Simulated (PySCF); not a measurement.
Gas-phase reaction: Ti(OH)₄ + 2 HO₂ → TiO₂ + 3 H₂O₂

Energies from PySCF (xtb for GFN2), thermal terms from the rigid-rotor harmonic-oscillator model, ideal gas at 1 bar. † marks an energy on the PBE0/def2-TZVP geometry and frequencies; other levels use their own. MP2 and CCSD(T) freeze the core. 6-31G* has spherical d functions here. Open shells (unrestricted): HO₂ (multiplicity 2); the rest are closed-shell singlets. GFN2 has no spin-polarisation term. B3LYP is the form with VWN-RPA correlation. Ti(OH)₄: computed as isolated molecules; such fragments, hydroxides, amides, oligomers or adducts are transient or little studied in the gas. MP2 isn't extrapolated to the basis-set limit. CCSD(T) isn't extrapolated to the basis-set limit. Warning, large T1 diagnostic: Ti(OH)₄, TiO₂ (CCSD(T)/def2-SVP†). Warning, point group unlike the PBE0 one: H₂O₂ (GFN2-xTB).

| level | ΔH°(298 K), kJ |
|---|---|
| B3LYP/def2-TZVP† | 589 |
| CCSD(T)/def2-SVP† | 568 |
| GFN2-xTB | 449 |
| HF/6-31G* | 823 |
| HF/def2-TZVP† | ? |
| M06-2X/def2-TZVP† | ? |
| MP2/def2-TZVPP† | 433 |
| PBE/def2-SVP | 569 |
| PBE0/def2-QZVP† | 593 |
| r2SCAN/def2-TZVP† | ? |
| LDA/def2-TZVP† | ? |

Q: Complete the blanks.

A: 
- HF/def2-TZVP†, ΔH°(298 K), kJ: 850
- M06-2X/def2-TZVP†, ΔH°(298 K), kJ: 630
- r2SCAN/def2-TZVP†, ΔH°(298 K), kJ: 606
- LDA/def2-TZVP†, ΔH°(298 K), kJ: 563
